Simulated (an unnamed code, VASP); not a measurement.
# InP in two plane-wave programs, part 2 of 2

One calculation is typed for both programs; each brings its own data sets and cutoff. How far apart do they land?

VASP 6.6.1 and the unnamed code.

So far. Step 4 (Side by side): The walks stopped with 0.00 GPa left in the unnamed code and 0.01 GPa in VASP; each walk ends within a tolerance, so the volume difference is uncertain by about these residues over the bulk modulus, most in soft cells.

The database entry behind the starting cell differs from later determinations by our own check (0.1 to 0.3 % short, probably kX units), so it need not match the best structure at ambient conditions.

**5. VASP: relaxation of cell and atoms, r2SCAN with rVV10**

Level of this step: r2SCAN with rVV10; plane waves and PAW (In_d, P) (VASP).

The relaxed volume is the usual yardstick between codes: its relative difference is about their pressure difference at one cell divided by the bulk modulus.

Input file INCAR:

```
SYSTEM = InP
PREC = Accurate
ENCUT = 520
EDIFF = 1E-06
NELM = 100
ISMEAR = -1
SIGMA = 0.05
LREAL = .FALSE.
ALGO = Normal
METAGGA = R2SCAN
LUSE_VDW = .TRUE.
IVDW_NL = 2
BPARAM = 11.95
CPARAM = 0.0093
LASPH = .TRUE.
NBANDS = 15
LORBIT = 11
LWAVE = .FALSE.
LCHARG = .FALSE.
KPAR = 2
IBRION = 2
NSW = 60
ISIF = 3
EDIFFG = -0.01
```

Input file POSCAR:

```
InP
1.0
    0.0000000000      2.9305000000      2.9305000000
    2.9305000000      0.0000000000      2.9305000000
    2.9305000000      2.9305000000      0.0000000000
In P
1 1
Direct
    0.0000000000      0.0000000000      0.0000000000
    0.2500000000      0.2500000000      0.2500000000
```

Input file KPOINTS:

```
Automatic mesh
0
Gamma
7 7 7
0 0 0
```

Potentials, in the order of the species: In_d and P (PBE family, release 64).

The run is started by

```console
$ mpirun -np 2 vasp_std
```

Numbers of over 12 decimals in the logs are rounded to 6 here.

The program printed:

```text
[banner, memory and clock lines left out]
running    2 mpi-ranks, on    1 nodes
[...]
|                                                                             |
|               ----> ADVICE to this user running VASP <----                  |
|                                                                             |
|     You have switched on vdW-DFT.                                           |
|     This routine was written and supplied by Jiri Klimes. We recommend      |
|     that you carefully read and cite the following publications:            |
|       J. Klimes, D.R. Bowler, A. Michelides                                 |
|          J. Phys.: Cond Matt. 22 022201 (2010)                              |
|       J. Klimes, D.R. Bowler, A. Michelides                                 |
|          Phys. Rev. B. 83, 195131 (2011)                                    |
|     and references therein.                                                 |
|                                                                             |

[...]
DAV:   6    -0.318085186716E+02    0.35056E-04   -0.94597E-05   771   0.114E-01    0.603E-02
Total rVV10 correction in eV:      0.4841714    20.0131707
Total rVV10 correction in eV:      0.4841714    20.0131707
DAV:   7    -0.318085116733E+02    0.69983E-05   -0.49855E-05   678   0.553E-02    0.303E-02
Total rVV10 correction in eV:      0.4841491    20.0131707
Total rVV10 correction in eV:      0.4841491    20.0131707
DAV:   8    -0.318085128364E+02   -0.11631E-05   -0.32589E-06   691   0.206E-02    0.193E-02
Total rVV10 correction in eV:      0.4841374    20.0131707
Total rVV10 correction in eV:      0.4841374    20.0131707
DAV:   9    -0.318085138564E+02   -0.10199E-05   -0.10752E-06   419   0.152E-02    0.681E-03
Total rVV10 correction in eV:      0.4841453    20.0131707
Total rVV10 correction in eV:      0.4841453    20.0131707
DAV:  10    -0.318085145142E+02   -0.65786E-06   -0.99996E-07   370   0.114E-02
Total rVV10 correction in eV:      0.4841344    20.0131707
Total rVV10 correction in eV:      0.4841344    20.0131707
Total rVV10 correction in eV:      0.4841435    20.0131707
Total rVV10 correction in eV:      0.4841435    20.0131707
   3 F= -.31808515E+02 E0= -.31808514E+02  d E =-.163987E-02
[...]
reached required accuracy - stopping structural energy minimisation
```

OUTCAR, selected parts (step 5):

```text
  Total        0.0034678      0.0034678      0.0034678      0.0000000     -0.0000000      0.0000000
  in kB        0.1090877      0.1090877      0.1090877      0.0000000     -0.0000000      0.0000000
  external PRESSURE =       0.1090877 kB  Pullay stress =       0.0000000 kB

 POSITION                                       TOTAL-FORCE (eV/Angst)
 -----------------------------------------------------------------------------------
      0.00000      0.00000      0.00000         0.000000      0.000000     -0.000000
      1.47104      1.47104      1.47104        -0.000000     -0.000000      0.000000
 -----------------------------------------------------------------------------------
    total drift:                               -0.000002     -0.000002     -0.000002

  FREE ENERGIE OF THE ION-ELECTRON SYSTEM (eV)
  ---------------------------------------------------
  free  energy   TOTEN  =       -31.8085145142 eV

  energy  without entropy=      -31.8085142395  energy(sigma->0) =      -31.80851438

[... 2 parts as in an earlier step ...]

[... 2 further parts left out ...]
[key lines of the parts left out:]
E-fermi :   5.4372
```

**6. The unnamed code: relaxation of cell and atoms, r2SCAN with rVV10**

The same cell, functional, mesh and smearing now go to the unnamed code, which takes its cutoff from its data sets.

Input file input.yaml:

```yaml
crystal:
  lattice:
    - [0.0, 2.9305, 2.9305]
    - [2.9305, 0.0, 2.9305]
    - [2.9305, 2.9305, 0.0]
  atoms:
    - { symbol: In, position: [0.0, 0.0, 0.0] }
    - { symbol: P, position: [0.25, 0.25, 0.25] }
hamiltonian:
  xc: r2scan
  pseudopotentials: { kind: paw }
  dispersion: rvv10
kpoints:
  mp_grid: { grid: [7, 7, 7] }
scf:
  occupations: { method: fermi_dirac, width: 0.05 }
relax:
  f_tol: 0.01
  max_steps: 60
  cell: { stress_tol: 0.05 }
output:
  forces: true
  stress: true
  write_density: true
  write_potential: true
  elf: true
  volumetric_format: npy
```

The run is started by

```console
$ dft run input.yaml --threads 4 --pin off --max-ram 9216MiB --backend cpu --events-out ev --progress --plain --runs-dir out
```

The program printed:

```text
[...]
Crystal: 2 atoms, lattice volume = 50.333 Å³
Basis set: ecut = 500 eV, 1243 PW (Γ), exchange–correlation on 144×144×144 points (64 copies of the dense FFT grid, shifted against one another)
Bands: 13, of which v1, the nominal top of the filled ones, is band 9 counted from 1 (8 counted from 0)
Symmetry: 24 space group operations
[...]
k-point 19: bands = [... 5 lower, -2.8406, 1.0131, 3.3239, 4.2414, 10.3334, 11.6572, 12.9121, 13.7850]
--- Relaxed structure (3 steps of the walk, 3 accepted, 1 SCFs on fresh bases) ---
[...]
cell:  # Å, volume = 50.9767 Å³
    - [0, 2.942935, 2.942935]
    - [2.942935, 0, 2.942935]
    - [2.942935, 2.942935, 0]
  atoms:
    - { symbol: In, position: [0, 0, 0] }
    - { symbol: P, position: [0.25, 0.25, 0.25] }
[key lines of the parts left out:]
SCF converged after 4 iterations
Free energy (F): -6369.313823 eV
Fermi energy:    7.203920 eV
P = ⅓ Tr σ = -0.0031 GPa (-0.031 kbar)
```

Wall time 6 s (4 threads of AMD EPYC 7R13 (Zen 3), shared host); peak memory 0.62 GiB.

**7. Side by side**

What differs besides the data sets and the points named for the pairs above, as far as they apply: VASP keeps PBE cores, the unnamed code makes them for the functional; the cutoff is 500 eV in the unnamed code and 520 eV in VASP. Total energies have different zeros and are not compared.

Compared:

```csv
quantity,unnamed code,VASP,difference
volume (Å³),50.98,50.93,+0.09 %
"edge a after relaxation, in the typed setting (Å)",4.162,4.161,+0.03 %
```

The walks stopped with 0.00 GPa left in the unnamed code and 0.01 GPa in VASP; each walk ends within a tolerance, so the volume difference is uncertain by about these residues over the bulk modulus, most in soft cells.

**8. Results**

```yaml
difference_in_volume_relaxation_of_cell_and_atoms_pbe_with_d3_bj: 0.076 %
difference_in_volume_relaxation_of_cell_and_atoms_r2scan_with_rvv10: 0.087 %
```

In words: The difference in volume is 0.087 % (relaxation of cell and atoms, r2SCAN with rVV10), within the 1.2 % picked in this series as the mark of a large difference, as far as the stopping tolerances let one tell. Differences of this kind measure data sets and numerical settings, not the functional's error against experiment.

[Lines on the potential files, build, host, timing and source positions are cut from VASP's logs without a mark.]

[Logs are printed without paths, hosts, clocks, repeated set-up lines and the standing remarks that a program may print on its own settings, such as how far it seeks lower states.]

[Hosts, paths, dates, database ids (printed as entryN), source tags and the programs' standing remarks are cut or masked in the printed files.]
